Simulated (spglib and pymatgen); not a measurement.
## WSCl₄: one structure

Data:

```
CELL_PARAMETERS angstrom
      6.23038     0.00000     0.00000
      0.60277     7.14985     0.00000
      3.02217     1.77903     7.60379
ATOMIC_POSITIONS crystal
  W  0.14045 0.76012 0.78376
  W  0.85955 0.23988 0.21624
  S  0.30588 0.02515 0.70479
  S  0.69412 0.97485 0.29521
  Cl 0.87618 0.33904 0.92592
  Cl 0.12382 0.66096 0.07408
  Cl 0.56010 0.44901 0.28241
  Cl 0.43990 0.55099 0.71759
  Cl 0.92183 0.26808 0.46240
  Cl 0.07817 0.73192 0.53760
  Cl 0.23968 0.15938 0.10512
  Cl 0.76032 0.84062 0.89488
```

Question: Reduce this cell to its standard setting and name the space group.

Answer: Triclinic, point group -1, Pearson symbol aP12; the primitive cell holds 12 atoms. Sites, in one of the equivalent choices of origin:

Space group P-1 (No. 2); a = 6.230 Å, b = 7.175 Å, c = 8.374 Å, α = 75.99°, β = 68.84°, γ = 85.18°

```json
[
 {"atom": "W", "site": "2i", "symmetry": "1", "x": "0.8596", "y": "0.2399", "z": "0.2162"},
 {"atom": "S", "site": "2i", "symmetry": "1", "x": "0.3059", "y": "0.0252", "z": "0.7048"},
 {"atom": "Cl", "site": "2i", "symmetry": "1", "x": "0.1238", "y": "0.6610", "z": "0.0741"},
 {"atom": "Cl", "site": "2i", "symmetry": "1", "x": "0.5601", "y": "0.4490", "z": "0.2824"},
 {"atom": "Cl", "site": "2i", "symmetry": "1", "x": "0.0782", "y": "0.7319", "z": "0.5376"},
 {"atom": "Cl", "site": "2i", "symmetry": "1", "x": "0.2397", "y": "0.1594", "z": "0.1051"}
]
```

Coordinates from mp-1205307 of the Materials Project (computed, not measured). Analysis: spglib and pymatgen, 0.01 Å.
